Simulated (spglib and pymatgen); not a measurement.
# ZrH6(OF3)2 in C2/c

```cif
data_H24F24O8Zr4
_chemical_formula_sum 'Zr4 H24 O8 F24'
_space_group_name_H-M_alt 'C2/c'
_space_group_IT_number 15
_space_group_name_Hall '-C 2yc'
_cell_length_a 7.37460
_cell_length_b 12.77965
_cell_length_c 6.81942
_cell_angle_alpha 90.000
_cell_angle_beta 112.905
_cell_angle_gamma 90.000
loop_
_atom_site_label
_atom_site_type_symbol
_atom_site_symmetry_multiplicity
_atom_site_Wyckoff_symbol
_atom_site_fract_x
_atom_site_fract_y
_atom_site_fract_z
_atom_site_occupancy
Zr1 Zr 4 e 0.00000 0.04720 0.75000 1
H1 H 8 f 0.11700 0.73310 0.12620 1
H2 H 8 f 0.08140 0.32240 0.06360 1
H3 H 8 f 0.12610 0.60340 0.05640 1
O1 O 8 f 0.06630 0.67790 0.00950 1
F1 F 8 f 0.31250 0.31630 0.20040 1
F2 F 8 f 0.02360 0.09000 0.06160 1
F3 F 8 f 0.28760 0.00370 0.39570 1
```

**Question.** Decompose the zone-centre vibrations into irreducible representations and say which are IR or Raman active.

**Answer.** Point group 2/m, 30 atoms in the primitive cell, 90 modes. Γ = 22Ag + 23Bg + 22Au + 23Bu. Acoustic: Au + 2Bu. IR active: 21Au + 21Bu. Raman active: 22Ag + 23Bg. Silent: none. (Labels as in phonopy's character tables, standard setting.)

Coordinates from mp-1192835 of the Materials Project (computed, not measured). Worked out with spglib and pymatgen to 0.01 Å.
